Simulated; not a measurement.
# Debugging a many-body input for WS2 (Tungstenite)

What is wrong with this input for WS2 (Tungstenite)?

Method: Bethe-Salpeter equation with static RPA screening on PBE, plane waves, PAW.

## (1) The structure

Symmetry: P6_3/mmc, No. 194, hexagonal system. Conventional cell: a = 3.153 Å, b = 3.153 Å, c = 12.323 Å, α = 90.00°, β = 90.00°, γ = 120.00°. W has 6 S at 2.40 Å nearest. S has 3 W at 2.40 Å nearest. Farther neighbours and most contacts between anions are not listed.

The cell and positions come from the Crystallography Open Database and are kept as given unless a step says otherwise. Spin-orbit coupling is left out unless a step names it. The default PAW set here is soft_2. Its files were made with PBE.

## (2) First try

File input.yaml:

```yaml
crystal:
  lattice:
    - [3.1532, 0.0, 0.0]
    - [-1.5766, 2.7307513032, 0.0]
    - [0.0, 0.0, 12.323]
  atoms:
    - { symbol: W, position: [0.3333333333, 0.6666666667, 0.25] }
    - { symbol: W, position: [0.6666666667, 0.3333333333, 0.75] }
    - { symbol: S, position: [0.3333333333, 0.6666666667, 0.6225] }
    - { symbol: S, position: [0.6666666667, 0.3333333333, 0.1225] }
    - { symbol: S, position: [0.3333333333, 0.6666666667, 0.8775] }
    - { symbol: S, position: [0.6666666667, 0.3333333333, 0.3775] }
kpoints:
  mp_grid: { grid: [6, 6, 2] }
hamiltonian:
  xc: pbe
scf:
  occupations: { method: fixed }
gw:
  n_empty_bands: 111
  ecut_chi: 60
  qp_bands: [v2, c2]
  qp_kpoints: []
  bse: { transition_bands: [v2, c2], scissors: -2.8 }
```

Run with:

```bash
$ dft run input.yaml --threads 2 --pin off --max-ram 92160MiB --backend cuda --events-out ev --progress --plain --runs-dir out --devices 1 --max-vram 13GiB  # rebuilt from the run's record
```

Numbers of over 12 decimals in the logs are rounded to 6 here.

Log:

```text
GPUs: using 1 of 1 available (devices: 1).
Engine: dft, x86_64-unknown-linux-gnu
Pseudopotentials: kind: paw
Pseudopotential: W, paw, valence charge 14, recommended cutoff 420 eV (normal), W.paw
Pseudopotential: S, paw, valence charge 6, recommended cutoff 420 eV (normal), S.paw
Functional definition: PBE
  parameter kappa = 0.804
  parameter beta = 0.066725
  exchange = pbe_x(kappa = kappa, mu = beta*pi^2/3)
  correlation = pbe_c(beta = beta)
device memory: the entry about to start is reckoned to put 1.1 GiB on a device that reports 55.0 GiB free (of which the cap on the GPU budget leaves the run 13.0 GiB)
GPU FFT provider: cuFFT
GPU libraries: cuBLAS 13.8.2, cuFFT 12.4.0, cuSOLVER 12.3.4
Crystal: 6 atoms, lattice volume = 106.108 Å³
Basis set: ecut = 420 eV, 2057 PW (Γ)
Bands: 32, of which v1, the nominal top of the filled ones, is band 26 counted from 1 (25 counted from 0)
Symmetry: 24 space group operations
Space group: P63/mmc (ITA 194), of the structure as read, at distance tolerance 4.7e-5 Å
k-points: 14 of 72
Non-local potential: W, projectors of the file, l = 0: 3, l = 1: 2, l = 2: 2, l = 3: 1
Non-local potential: S, projectors of the file, l = 0: 2, l = 1: 2, l = 2: 2
PAW form: soft (Blöchl's): semilocal exchange-correlation on the pseudo side does not see the compensation charge
PAW one-centre angular grid: W, 590 points (default); XC on 64 Gauss nodes
PAW one-centre angular grid: S, 110 points (default); XC on 64 Gauss nodes
Initial density: superposition of atomic densities (neutral atoms: chi_scale 0, normalization atom), corrected by the library's trained network
Initial wavefunctions: pseudopotential atomic-orbital guess
GPU buffer pool allocated for 51840 grid points (all kernels)
GPU transforms: local potential and band sums: pruned to the plane-wave sphere, on 24×24×90
Functional: x = pbe(κ = 0.804, μ = 0.219515), c = pbe(β = 0.066725)
SCF iter   1: F=—  HF=-24382.730793 eV  |F-HF|=—  |Δ(HF+E_count)|=         —  Δρ=5.24e-3  dr2=1.40e-2  ethr=1.77e-3  ⟨swp⟩=5.0  Hψ=1824  notcnv=0  defer=34
preconditioner: auto → Resta (q_TF=auto, 2.423 Å⁻¹)  ε∞=7.5  [insulator: Δε(μ)=0.973 eV  Ē_g=8.457 eV  n_scr=26 (ndim 8)  ℏωp=21.6 eV  f_vac=0.016  ε∞_Penn≈7.5]
SCF iter   2: F=—  HF=-24382.735470 eV  |F-HF|=—  |Δ(HF+E_count)|=   4.68e-3  Δρ=2.84e-3  dr2=2.39e-3  ethr=2.69e-5  ⟨swp⟩=2.1  Hψ=765  notcnv=0  defer=54
SCF iter   3: F=—  HF=-24382.739376 eV  |F-HF|=—  |Δ(HF+E_count)|=   3.91e-3  Δρ=1.10e-3  dr2=4.28e-4  ethr=4.59e-6  ⟨swp⟩=2.0  Hψ=668  notcnv=0  defer=54
SCF iter   4: F=—  HF=-24382.740069 eV  |F-HF|=—  |Δ(HF+E_count)|=   6.93e-4  Δρ=7.30e-5  dr2=8.85e-6  ethr=8.23e-7  ⟨swp⟩=2.0  Hψ=707  notcnv=0  defer=54
SCF iter   5: F=—  HF=-24382.740073 eV  |F-HF|=—  |Δ(HF+E_count)|=   3.94e-6  Δρ=1.93e-5  dr2=4.54e-7  ethr=1.70e-8  ⟨swp⟩=2.0  Hψ=653  notcnv=0  defer=7
SCF iter   6: F=-24382.740073 eV  HF=-24382.740073 eV  |F-HF|=3.11e-8  |Δ(HF+E_count)|=   2.32e-7  Δρ=5.46e-6  dr2=4.66e-8  ethr=1.92e-10  ⟨swp⟩=6.0  Hψ=1449  notcnv=0
SCF 1 converged in 6 iterations: F = -24382.740073 eV  dr2 = 4.66e-8
[...]
device memory: the entry about to start is reckoned to put 1.2 GiB (of the 1.3 GiB reckoned in all, the device holds 0.1 GiB already) on a device that reports 54.9 GiB free (of which the cap on the GPU budget leaves the run 12.9 GiB)
NSCF: frozen V_eff on 14 k-points, pencils in batches of 32, up to order 128
[...]
WARN: gw: not made: G₀W₀ refused: gw.bse.scissors = -2.8 eV closes the least direct gap, 1.837389 eV on the levels of the self-consistent loop at fractional k = (0.333333, 0.333333, 0.000000) (k-index 12, counted from 0). Give a shift above -1.836781 eV, or none. The gap that is left must also exceed the exciton binding energy, and this is tested only in the Bethe–Salpeter solve. The run goes on to what it still can, and will not end as completed
SCF converged after 6 iterations
Free energy (F): -24382.740073 eV
Harris-Foulkes:  -24382.740073 eV  (|F-HF|=3.11e-8)
Internal energy: -24382.740073 eV  (E = F + TS)
E sigma→0 (E₀):  -24382.740073 eV
Fermi energy:    11.772355 eV
--- Per-component energies (eV) ---
  E_band       = -370.176484
  E_kinetic    = 1334.930425
  E_local      = -3493.891376  (includes V_loc(G=0)·N_el)
  E_nonlocal   = 114.816403
  E_hartree    = 1387.836124
  E_xc         = -925.296252
  E_vxc        = -831.408121  (∫ρ·V_xc dr)
  E_paw        = -19526.370332  (= ΣΔE_a)
  E_vpaw       = -270.301021  (= ΣTr[D̂ρ^β])
  E_aug_tail   = -0.000124  (compensation charges beyond the density's cutoff)
  E_ewald      = -3274.764942
  E_smearing   = -0.000000  (= −TS)
  E_closure    = 0.000000  (closes the sum)
  Σ components = -24382.740073   (vs F -24382.740073, Δ=0.00e0)
--- Band table (eV; the first three rows and the last of 14) ---
  k-point 0: bands = [... 22 lower, 9.5825, 10.2596, 10.5463, 11.7724, 14.0831, 14.0831, 14.0936, 14.0936, ... 2 higher]
  k-point 1: bands = [... 22 lower, 9.5557, 9.5557, 11.4543, 11.4543, 14.0758, 14.0758, 14.0758, 14.0758, ... 2 higher]
  k-point 2: bands = [... 22 lower, 9.4496, 10.3110, 10.5109, 10.9318, 13.3421, 13.7797, 13.9391, 14.0159, ... 2 higher]
  k-point 13: bands = [... 22 lower, 8.6637, 8.6637, 11.1204, 11.1204, 13.0734, 13.0734, 14.3557, 14.3557, ... 2 higher]
```

It took 6.2 s on 1 × NVIDIA H100 80GB HBM3 (shared by 6 runs) with 2 threads of AMD EPYC 7R13 (Zen 3), shared host; peak memory 0.91 GiB.

**What went wrong?**

The self-consistent loop converged; the step after it was not made. The program's words: G₀W₀ refused: gw.bse.scissors = -2.8 eV closes the least direct gap, 1.837389 eV on the levels of the self-consistent loop at fractional k = (0.333333, 0.333333, 0.000000) (k-index 12, counted from 0). Give a shift above -1.836781 eV, or none. The gap that is left must also exceed the exciton binding energy, and this is tested only in the Bethe–Salpeter solve

The fault: negative scissors that close the gap. A shift more negative than minus the least direct gap leaves transitions of zero or negative energy.

## (3) A better input

Optical absorption needs the electron-hole interaction, solved here in a basis of vertical transitions on the mesh. The screening is rebuilt for this mesh, statically, with 172 empty bands and 150 eV, which need not match the G0W0 run that gave the shift.

input.yaml, the sections that differ from step 2:

```yaml
kpoints:
  mp_grid: { grid: [9, 9, 2] }
gw:
  n_empty_bands: 172
  ecut_chi: 150
  qp_bands: [v1, c1]
  qp_kpoints: []
  bse:
    transition_bands: [v9, c6]
    qp_source: scissors
    spin: both
    broadening: 0.15
    e_max: 8
    de: 0.05
    n_excitons: 12
    scissors: 0.473
# crystal, hamiltonian, scf: as in step 2
```

Log:

```text
GPUs: using 1 of 1 available (devices: 1).
[...]
GPU FFT provider: cuFFT
GPU libraries: cuBLAS 13.8.2, cuFFT 12.4.0, cuSOLVER 12.3.4
Crystal: 6 atoms, lattice volume = 106.108 Å³
Basis set: ecut = 420 eV, 2057 PW (Γ)
Bands: 32, of which v1, the nominal top of the filled ones, is band 26 counted from 1 (25 counted from 0)
[... 1 set-up line left out ...]
[...]
k-points: 24 of 162
[...]
GPU buffer pool allocated for 51840 grid points (all kernels)
[...]
SCF iter   1: F=—  HF=-24382.733801 eV  |F-HF|=—  |Δ(HF+E_count)|=         —  Δρ=5.20e-3  dr2=1.33e-2  ethr=1.77e-3  ⟨swp⟩=5.0  Hψ=3116  notcnv=0  defer=64
[...]
SCF iter   6: F=-24382.743280 eV  HF=-24382.743280 eV  |F-HF|=4.17e-8  |Δ(HF+E_count)|=   2.38e-7  Δρ=6.69e-6  dr2=6.16e-8  ethr=1.92e-10  ⟨swp⟩=6.0  Hψ=2604  notcnv=0
SCF 1 converged in 6 iterations: F = -24382.743280 eV  dr2 = 6.16e-8
[...]
no quasiparticle row is asked (gw.qp_kpoints: []): no self-energy is formed
--- BSE, the full Hamiltonian: transition bands 18..32 (1-based), QP source scissors Δ = 0.4730 eV, η = 0.1500 eV ---
  direct gap over the transition bands E_g = 2.3118 eV
  independent-particle ε₂ (isotropic): the first peak in photon energy that reaches 0.5 of the largest value on the photon grid stands at 3.3000 eV
  singlet: D = 9270 transitions (at most N_k N_v N_c = 162·12·8), matrices of 57.29 MB by symmetry, their asymmetry as assembled 5.43e-13
    solver: dense (9270 poles)
    ε₂ (isotropic): the first peak in photon energy that reaches 0.5 of the largest value on the photon grid stands at 2.9500 eV
    lowest excitons Ω (binding E_g − Ω): Ω1 = 2.1611 eV (0.1508 eV) Ω2 = 2.1611 eV (0.1508 eV) Ω3 = 2.1611 eV (0.1508 eV)
  triplet (exchange-off; dark — its exciton energies are the physical product): D = 9270 transitions (at most N_k N_v N_c = 162·12·8), matrices of 57.29 MB by symmetry, their asymmetry as assembled 5.47e-13
    solver: dense (9270 poles)
[...]
[key lines of the parts left out:]
SCF converged after 6 iterations
Free energy (F): -24382.743280 eV
Fermi energy:    11.772798 eV
```

Wall time 68 s (1 × NVIDIA H100 80GB HBM3 (shared by 6 runs) with 2 threads); peak memory 2.4 GiB; 1.9 min of CPU time.

Numbers from this step:

```
RPA ε∞ on this mesh (eigenvalues)                              : 5.899, 13.33, 13.33
lowest singlet exciton                                         : 2.161 eV
binding of the lowest state below the direct gap               : 0.1508 eV
first strong exciton (over a fiftieth of the strongest listed) : 2.161 eV
direct gap of the transition levels                            : 2.312 eV
transitions in the window                                      : 9270
lowest triplet exciton                                         : 2.144 eV
triplet binding                                                : 0.1679 eV
```

The binding is 0.89 times the screened Coulomb term of one mesh cell (0.17 eV), so it is not shown settled. The estimate is rough where screening is anisotropic.

The lowest singlet stands at 2.161 eV, 0.151 eV under the least direct gap on its mesh.

## (4) Summary of results

```
first try  : the many-body step was refused after 6.2 s
better run : lowest singlet 2.16 eV (9×9×2 mesh, bands v9 to c6, scissors 0.473 eV, screening to 150 eV, broadening 0.15 eV)
```

**Reading.** With a shift of +0.47 eV, taken from G0W0, the step runs. The lowest singlet lies at 2.161 eV, 0.151 eV below the direct gap of 2.312 eV and is bright. The many-body steps are scalar-relativistic: spin-orbit coupling is not in them.

[Paths, hosts, dates, memory and timing lines, banners, echoed tables and standing remarks are left out of the program output.]

[Logs are printed without paths, hosts, clocks, repeated set-up lines and the standing remarks that a program may print on its own settings, such as how far it seeks lower states.]

[Runs of the session that timed out or met a known fault of the program may be left out.]

[Cells called generated may have been cut or substituted from an entry of the Crystallography Open Database or the Materials Project.]

[Hosts, paths, dates, database ids (printed as entryN), source tags and the programs' standing remarks are cut or masked in the printed files.]
